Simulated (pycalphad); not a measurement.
CALPHAD calculation (pycalphad, COST 507 light-alloy database (1999)), 1 atm. The data set is of 1999 and partly superseded. Phase fractions are per mole of atoms.

### Question
Give the equilibrium state of Al-61.35Sn (at.%) at 400 K.

### Answer
bct (Sn), fraction 0.615, with 99.78 Sn at.%; fcc, fraction 0.385, with <0.01 Sn at.%.

### Question
Give the equilibrium state of Al-61.35Sn (at.%) at 760 K.

### Answer
liquid, fraction 0.807, with 76.0 Sn at.%; fcc, fraction 0.193, with 0.12 Sn at.%.
